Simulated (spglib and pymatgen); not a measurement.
This cell was written in a non-standard basis with a shifted origin.

```xyz
12
Lattice="4.0566 -2.8140 7.9118 -5.1797 4.7306 -0.1908 -6.8667 3.1564 6.5777" Properties=species:S:1:pos:R:3 pbc="T T T"
F     -3.8749     2.7586     9.8072
F     -3.8216     2.3815     4.1176
F     -3.8359     3.1818     1.1928
F     -5.6426     4.4088     4.8055
F      1.2904    -1.1716     7.0733
F     -2.3533     0.4520    10.3203
F     -2.0683     1.5316     6.1945
F     -7.0446     3.9143     7.4483
Hg    -3.8148     2.1416    12.0331
Hg    -6.7062     4.1412    13.4565
Hg    -3.1799     1.1675     8.1872
Hg    -6.2180     3.1988     9.5814
```

Problem. Reduce this cell to its standard setting and name the space group.

Solution. Orthorhombic, point group mmm, Pearson symbol oP12; the primitive cell holds 12 atoms. Sites, in one of the equivalent choices of origin:

Space group Pnma (No. 62); a = 5.986 Å, b = 3.662 Å, c = 7.151 Å, α = β = γ = 90.00°

```tsv
atom	site	symmetry	x	y	z
Hg	4c	.m.	0.2436	0.7500	0.1111
F	4c	.m.	0.1416	0.7500	0.4227
F	4c	.m.	0.4817	0.2500	0.3340
```

Structure: Materials Project mp-1102332, relaxed with DFT. Worked out with spglib and pymatgen to 0.01 Å.
